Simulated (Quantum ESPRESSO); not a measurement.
A self-consistent single point of a sheet of SnO (4 atoms in the cell) with Quantum ESPRESSO.

Method: PBEsol, GBRV 1.5 ultrasoft (PBESOL) pseudopotentials (plane waves; Quantum ESPRESSO).

The change in words: vacuum of 6 angstrom (first run: 14 Å). Reference geometry:
```yaml
crystal:
  lattice:
    - [3.72898, 0.00000, 0.00000]
    - [0.00000, 3.72898, 0.00000]
    - [0.00000, 0.00000, 16.22535]
  atoms:
    - { symbol: Sn, position: [0.49732, 0.99964, 0.56800] }
    - { symbol: Sn, position: [0.99679, 0.50054, 0.43291] }
    - { symbol: O, position: [0.00144, 0.99958, 0.49995] }
    - { symbol: O, position: [0.50445, 0.50023, 0.49915] }
```

Reference input (self-consistent single point, DFT, PBEsol, plane waves, GBRV 1.5 ultrasoft (PBESOL) pseudopotentials): ecutwfc = 40 Ry; ecutrho = 200 Ry; occupations = smearing; smearing = fd; degauss = 0.0073499 Ry; potentials = {Sn: sn_pbesol_v1.4.uspp.F.UPF, O: o_pbesol_v1.2.uspp.F.UPF}; K_POINTS = automatic 8 8 1 0 0 0; conv_thr = 1e-11 Ry; mixing_beta = 0.3. This run's input differs from it in these lines:

```diff
@@ -27,6 +27,6 @@
 ATOMIC_POSITIONS {crystal}
-Sn    0.49731600   -0.00035500    0.56799600
-Sn   -0.00320600    0.50054200    0.43290700
-O     0.00144100   -0.00041800    0.49994600
-O     0.50444900    0.50023000    0.49915200
+Sn    0.49731600    0.99964500    0.63378300
+Sn    0.99679400    0.50054200    0.36621700
+O     0.00144100    0.99958200    0.49899900
+O     0.50444900    0.50023000    0.49742600
 K_POINTS {automatic}
@@ -36,3 +36,3 @@
    0.00000000     3.72898300     0.00000000
-   0.00000000     0.00000000    16.22535400
+   0.00000000     0.00000000     8.19186700
```

Log, with long lists cut:

```
     Self-consistent Calculation

     iteration #  1     ecut=    40.00 Ry     beta= 0.30

---- Real-time Memory Report at c_bands before calling an iterative solver
           158 MiB given to the printing process from OS
            67 MiB allocation reported by mallinfo(arena+hblkhd)
------------------

     total energy              =    -382.32346193 Ry
     estimated scf accuracy    <       1.41914614 Ry

     iteration #  2     ecut=    40.00 Ry     beta= 0.30

---- Real-time Memory Report at c_bands before calling an iterative solver
           212 MiB given to the printing process from OS
   [... lines left out ...]

---- Real-time Memory Report at c_bands before calling an iterative solver
           218 MiB given to the printing process from OS
            87 MiB allocation reported by mallinfo(arena+hblkhd)
------------------

     total energy              =    -382.32673040 Ry
     estimated scf accuracy    <          3.5E-11 Ry

     iteration # 17     ecut=    40.00 Ry     beta= 0.30

---- Real-time Memory Report at c_bands before calling an iterative solver
           218 MiB given to the printing process from OS
            87 MiB allocation reported by mallinfo(arena+hblkhd)
------------------
     End of self-consistent calculation

     the Fermi energy is     4.9242 ev

!    total energy              =    -382.32673041 Ry
     estimated scf accuracy    <          2.9E-12 Ry
     smearing contrib. (-TS)   =      -0.00000007 Ry
     internal energy E=F+TS    =    -382.32673033 Ry

     convergence has been achieved in  17 iterations

     Forces acting on atoms (cartesian axes, Ry/au):

     atom    1 type  1   force =     0.00362176    0.00061502    0.06941009
     atom    2 type  1   force =     0.00730733   -0.00102074   -0.08687412
     atom    3 type  2   force =    -0.00170788    0.00119740    0.00608890
     atom    4 type  2   force =    -0.00922121   -0.00079168    0.01137513

     Total force =     0.112647     Total SCF correction =     0.000005

          total   stress  (Ry/bohr**3)                   (kbar)     P=       57.94
   0.00039120   0.00000008  -0.00000933           57.55        0.01       -1.37
   0.00000008   0.00035821   0.00000439            0.01       52.69        0.65
  -0.00000933   0.00000439   0.00043217           -1.37        0.65       63.57

   JOB DONE.
```

The run converged in 17 iterations. Against the reference run the free energy rises by 6.6 meV/atom, the largest force goes from 2.277 to 2.242 eV/Å and the gap on the mesh goes from 2.723 to 2.775 eV.

The starting cell was generated: these elements placed on a structure prototype, without a prior relaxation; it need not be a known phase or ordering of this composition. Its atoms were displaced at random. Forces in this geometry exceed 1 eV/Å.

Cost on one core of a shared machine: roughly 60 s.
